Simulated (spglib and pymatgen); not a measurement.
Space group I4/mmm (No. 139); a = b = 4.1291 Å, c = 9.9261 Å, α = β = γ = 90.00°

| atom | site | symmetry | x | y | z |
|---|---|---|---|---|---|
| Dy | 2a | 4/mmm | 0.0000 | 0.0000 | 0.0000 |
| Si | 4e | 4mm | 0.0000 | 0.0000 | 0.3835 |
| Pd | 4d | -4m2 | 0.0000 | 0.5000 | 0.2500 |

In the conventional cell, repeated periodically, the Si atom at (0.0000, 0.0000, 0.3835) of the first cell is replaced by Sc; no atom relaxes.

Question: Which space group has the crystal after this change?

Answer: Tetragonal, point group 4mm (order 8, from 16), Pearson symbol tP10. (No energy is implied.) Sites in one of the equivalent settings:

Space group P4mm (No. 99); a = b = 4.129 Å, c = 9.926 Å, α = β = γ = 90.00°

```json
[
 {"atom": "Dy", "site": "1a", "symmetry": "4mm", "x": "0.0000", "y": "0.0000", "z": "0.0000"},
 {"atom": "Si", "site": "1b", "symmetry": "4mm", "x": "0.5000", "y": "0.5000", "z": "0.1165"},
 {"atom": "Sc", "site": "1a", "symmetry": "4mm", "x": "0.0000", "y": "0.0000", "z": "0.3835"},
 {"atom": "Pd", "site": "2c", "symmetry": "2mm.", "x": "0.0000", "y": "0.5000", "z": "0.2500"},
 {"atom": "Dy", "site": "1b", "symmetry": "4mm", "x": "0.5000", "y": "0.5000", "z": "0.5000"},
 {"atom": "Si", "site": "1a", "symmetry": "4mm", "x": "0.0000", "y": "0.0000", "z": "0.6165"},
 {"atom": "Si", "site": "1b", "symmetry": "4mm", "x": "0.5000", "y": "0.5000", "z": "0.8835"},
 {"atom": "Pd", "site": "2c", "symmetry": "2mm.", "x": "0.0000", "y": "0.5000", "z": "0.7500"}
]
```

Structure: Materials Project mp-3301, relaxed with DFT. Worked out with spglib and pymatgen to 0.01 Å.
